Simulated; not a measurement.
## Worked example: self-consistent single point of MnIr₃ (P6_3/mmc, 8 atoms in the cell) in the unnamed code

Computed with LDA (PW92), default PAW files made with PBE (plane waves; the unnamed code).

Input:

Input for the unnamed code:
```yaml
# MnIr3
crystal:
  lattice:
    - [5.470790, 0.000000, 0.000000]
    - [-2.735395, 4.737843, 0.000000]
    - [0.000000, 0.000000, 4.329080]
  atoms:
    - { symbol: Mn, position: [0.333333, 0.666667, 0.750000], spin: 4.0 }
    - { symbol: Mn, position: [0.666667, 0.333333, 0.250000], spin: 4.0 }
    - { symbol: Ir, position: [0.168170, 0.336340, 0.250000], spin: 1.0 }
    - { symbol: Ir, position: [0.831830, 0.663660, 0.750000], spin: 1.0 }
    - { symbol: Ir, position: [0.831830, 0.168170, 0.750000], spin: 1.0 }
    - { symbol: Ir, position: [0.168170, 0.831830, 0.250000], spin: 1.0 }
    - { symbol: Ir, position: [0.663660, 0.831830, 0.250000], spin: 1.0 }
    - { symbol: Ir, position: [0.336340, 0.168170, 0.750000], spin: 1.0 }
basis:
  ecutwfc: 420.0
kpoints:
  mp_grid: { grid: [6, 6, 6] }
hamiltonian:
  xc: lda
  pseudopotentials: { kind: paw }
magnetization:
  spin_polarized: true
scf:
  occupations: { method: cold, width: 0.1 }
output:
  forces: true
  eigenvalues: true
  stress: true
```

Output (repeated stretches shortened):

```
WARN the atoms were moved onto the symmetric positions of the space group found under crystal.symmetry.tolerance 1.0e-5 (fractional …
WARN dft: RAYON_NUM_THREADS=1 ignored (pool sized by the plan → 1); use --threads N
Pseudopotentials: kind: paw
Pseudopotential: Mn, paw, valence charge 15
Pseudopotential: Ir, paw, valence charge 17
Crystal: 8 atoms, lattice volume = 112.209 Å³
Basis set: ecut = 420 eV, 2205 PW (Γ)
Bands: 88, of which v1, the nominal top of the filled ones, is band 66 counted from 1 (65 counted from 0)
Symmetry: 24 space group operations
Space group: P63/mmc (ITA 194), of the structure as read, at distance tolerance 4.8e-5 Å
Magnetic group: BNS 194.263 (UNI 1493), of the structure as read, at distance tolerance 4.8e-5 Å
k-points: 28 of 216
PAW frozen core: Mn, regenerated for the run's functional, and the local potential with it
PAW frozen core: Ir, regenerated for the run's functional, and the local potential with it
Initial density: superposition of atomic densities (chi_scale 0.1, normalization cell, long waves kept (reshape's long-wave potential 0.00 eV rms))
Starting moments: Σ|m| = 14 μB on 8 of 8 sites
Initial wavefunctions: pseudopotential atomic-orbital guess
Eigensolver: davidson
Functional: x = slater, c = lda
SCF iter   1: F=—  HF=-77666.684594 eV  |F-HF|=—  |Δ(HF+E_count)|=         —  Δρ=1.09e-1 (↑1.08e-1 ↓1.09e-1)  dr2=1.62e1  dr2_m=9.88e0  M=3.380 μB ∫|m|=4.461 μB  β_m=0.30  ethr=3.10e-3  ⟨swp⟩=5.1  Hψ=15118  notcnv=0  defer=132
Mixer restart at iter 1: flushing history
all-band conjugate gradients solve this SCF's bands
preconditioner: auto → Kerker (q_TF=auto, 2.803 Å⁻¹)
spin=Collinear: Kerker preconditioning applied to the charge; magnetization (m = ρ↑ − ρ↓) channel mixes plain (no charge-response kernel on spin).
SCF iter   2: F=—  HF=-77664.690886 eV  |F-HF|=—  |Δ(HF+E_count)|=    1.99e0  Δρ=7.79e-2 (↑7.79e-2 ↓7.66e-2)  dr2=8.26e0  dr2_m=5.17e0  M=3.295 μB ∫|m|=4.394 μB  β_m=0.65  ethr=3.10e-3  ⟨swp⟩=2.2  Hψ=6709  notcnv=0  defer=585
   [... lines left out ...]
SCF iter  12: F=—  HF=-77663.407015 eV  |F-HF|=—  |Δ(HF+E_count)|=   4.18e-5  S|Δr|=    0.00e0  Δρ=5.61e-4 (↑5.61e-4 ↓3.20e-4)  dr2=1.03e-3  dr2_m=1.66e-5  M=3.346 μB ∫|m|=4.802 μB  β_m=0.71  ethr=4.55e-9  ⟨swp⟩=2.7  Hψ=7967  notcnv=0  defer=577
SCF iter  13: F=—  HF=-77663.406969 eV  |F-HF|=—  |Δ(HF+E_count)|=   4.56e-5  S|Δr|=    0.00e0  Δρ=9.40e-5 (↑4.58e-5 ↓9.40e-5)  dr2=8.25e-6  dr2_m=3.95e-6  M=3.343 μB ∫|m|=4.794 μB  β_m=0.85  ethr=4.55e-9  ⟨swp⟩=2.5  Hψ=7822  notcnv=0  defer=577
SCF iter  14: F=—  HF=-77663.406971 eV  |F-HF|=—  |Δ(HF+E_count)|=   2.10e-6  S|Δr|=    0.00e0  Δρ=2.50e-5 (↑2.09e-5 ↓2.50e-5)  dr2=1.35e-6  dr2_m=1.35e-7  M=3.341 μB ∫|m|=4.787 μB  β_m=0.80  ethr=4.55e-9  ⟨swp⟩=2.0  Hψ=6317  notcnv=0  defer=577
SCF iter  15: F=-77663.406971 eV  HF=-77663.406971 eV  |F-HF|=4.51e-10  |Δ(HF+E_count)|=   6.96e-8  S|Δr|=    0.00e0  Δρ=3.49e-6 (↑3.24e-6 ↓3.49e-6)  dr2=1.00e-8  dr2_m=7.44e-9  M=3.341 μB ∫|m|=4.786 μB  ethr=7.58e-11  ⟨swp⟩=9.3  Hψ=21178  notcnv=0
SCF 1 converged in 15 iterations: F = -77663.406971 eV  dr2 = 1.00e-8
Stability not checked (fill_not_monotonic)
SCF converged after 15 iterations
Magnetization: 3.3407 μB (67.6703 up, 64.3297 down)
Absolute magnetization: 4.7948 μB (∫|ρ↑−ρ↓|, with the PAW one-centre terms)
Spin contamination: 0.6165 ħ² per cell (⟨S²⟩ above its minimum at these occupations)
Per-site moments (μB) at R_I (Å): [(1.971036550392297, 1.1018129659459261), (1.9710365503922969, 1.1018129659459261), (-0.08905775630049612, 1.1018129659459264), (-0.08905775630049627, 1.1018129659459264), (-0.0890577563004967, 1.1018129659459261), [...]
Free energy (F): -77663.406971 eV
Harris-Foulkes:  -77663.406971 eV  (|F-HF|=4.51e-10)
Internal energy: -77663.400047 eV  (E = F + TS)
E sigma→0 (E₀):  -77663.404663 eV
Entropy (-TS):   -0.006925 eV (-0.866 meV/atom)
Fermi energy:    22.902470 eV
--- Per-component energies (eV) ---
  E_band       = -1017.788910
  E_kinetic    = 4340.563218
  E_local      = -10076.205399  (includes V_loc(G=0)·N_el)
  E_nonlocal   = 965.615968
  E_hartree    = 3930.395962
  E_xc         = -1823.004551
  E_vxc        = -2088.153229  (∫ρ·V_xc dr)
  E_paw        = -56200.078258  (= ΣΔE_a)
  E_vpaw       = -2020.402738  (= ΣTr[D̂ρ^β])
  E_aug_tail   = 0.000277  (compensation charges beyond the density's cutoff)
  E_ewald      = -18803.924782
  E_core_change = 3.237519  (= ΣΔE_core)
  E_smearing   = -0.006925  (= −TS)
  E_closure    = -0.000000  (closes the sum)
  Σ components = -77663.406971   (vs F -77663.406971, Δ=0.00e0)
--- Forces (eV/Å), atoms counted from 1 ---
  atom   1  Mn     0.00000000     0.00000000     0.00000000
  atom   2  Mn    -0.00000000    -0.00000000     0.00000000
  atom   3  Ir    -0.00000000     0.24847317     0.00000000
  atom   4  Ir     0.00000000    -0.24847317     0.00000000
  atom   5  Ir    -0.21518408     0.12423659     0.00000000
  atom   6  Ir     0.21518408    -0.12423659     0.00000000
   [... lines left out ...]
--- Stress (GPa, compression-positive) ---
      -22.003839       0.000000       0.000000
       -0.000000     -22.003839       0.000000
        0.000000       0.000000     -20.024213
  P = ⅓ Tr σ = -21.3440 GPa (-213.440 kbar)
  The stress holds the Pulay correction. Without it, at fixed plane waves, as pw.x and ABINIT print it: P = -21.3911 GPa
--- Band table (eV; the first three rows and the last of 56) ---
  k-point 0 ↑: bands = ["-69.8915", "-69.8492", "-69.8492", "-69.8413", "-69.8244", "-69.8244", "-56.9630", "-56.9628", "-27.0021", "-26.9987", "-26.8616", "-26.7938", "-26.7938", "-26.7705", "-26.7705", "-26.7381", "-26.7381", "-26.5822", [...]
  k-point 1 ↑: bands = ["-69.8881", "-69.8475", "-69.8475", "-69.8447", "-69.8261", "-69.8261", "-56.9630", "-56.9628", "-27.0025", "-26.9805", "-26.8738", "-26.8738", "-26.8563", "-26.7758", "-26.7758", "-26.6667", "-26.6667", "-26.5681", [...]
  k-point 2 ↑: bands = ["-69.8790", "-69.8539", "-69.8430", "-69.8430", "-69.8306", "-69.8306", "-56.9630", "-56.9629", "-27.0049", "-26.9724", "-26.9180", "-26.9180", "-26.8501", "-26.8501", "-26.7857", "-26.5596", "-26.5596", "-26.5294", [...]
  k-point 27 ↓: bands = ["-69.8935", "-69.8935", "-69.8899", "-69.8899", "-69.8769", "-69.8769", "-54.8586", "-54.8586", "-26.8997", "-26.8997", "-26.8947", "-26.8947", "-26.8621", "-26.8621", "-26.7246", "-26.7246", "-26.6600", "-26.6600", [...]
```

The run converged in 15 iterations.

The starting cell comes from a database of computed structures (which also holds hypothetical and non-ambient phases and stackings), without a prior relaxation at this level. Spin-orbit coupling is off. The magnetic order is the one reached from the typed start; others were not searched systematically. With a pressure of about -21 GPa the cell is away from its equilibrium volume at this level. The unnamed code's pressure includes its estimate of the finite-basis (Pulay) stress.

Cost on one core of a shared machine: roughly 50 s.
